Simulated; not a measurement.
The lowest doublet and quartet of FSi (SMILES F[Si]); geometries from B3LYP-D3(BJ)/def2-TZVP, each state relaxed from the structure named, with no frequency check.
Doublet (charge 0, multiplicity 2):
```xyz
2

F      0.0000     0.0000    -0.9855
Si     0.0000     0.0000     0.6335
```

A positive gap puts the quartet lower; no zero-point energy. U- takes an unrestricted doublet. The quartet is unrestricted in single-reference levels. Active spaces average the two states.

Correlated levels freeze the cores.

Codes used: the program. Each number belongs to the level named beside it.

```
level                                         gap E(doublet) − E(quartet), vertical, at the doublet's geometry (kJ/mol)
--------------------------------------------  -------------------------------------------------------------------------
U-HF/cc-pV(Q+d)Z                                                                                                 -237.4
U-B3LYP/def2-TZVPP                                                                                               -369.3
U-SCS-MP2/cc-pV(Q+d)Z                                                                                                 …
U-CCSD/cc-pV(D+d)Z                                                                                               -335.0
U-CCSD(T)/cc-pV(Q+d)Z                                                                                            -343.1
SA-CASSCF(3,4)/cc-pV(Q+d)Z                                                                                            …
SC-NEVPT2 on SA-CASSCF(3,4)/cc-pV(T+d)Z                                                                          -335.1
FIC-NEVPT4(SD) on SA-CASSCF(3,4)/cc-pV(D+d)Z                                                                     -337.6
FIC-MRCISD+Q on SA-CASSCF(3,4)/cc-pV(Q+d)Z                                                                       -341.4
```

Question: What belongs in the gaps?

Answer: 
- U-SCS-MP2/cc-pV(Q+d)Z, gap E(doublet) − E(quartet), vertical, at the doublet's geometry (kJ/mol): -350.3
- SA-CASSCF(3,4)/cc-pV(Q+d)Z, gap E(doublet) − E(quartet), vertical, at the doublet's geometry (kJ/mol): -300.0
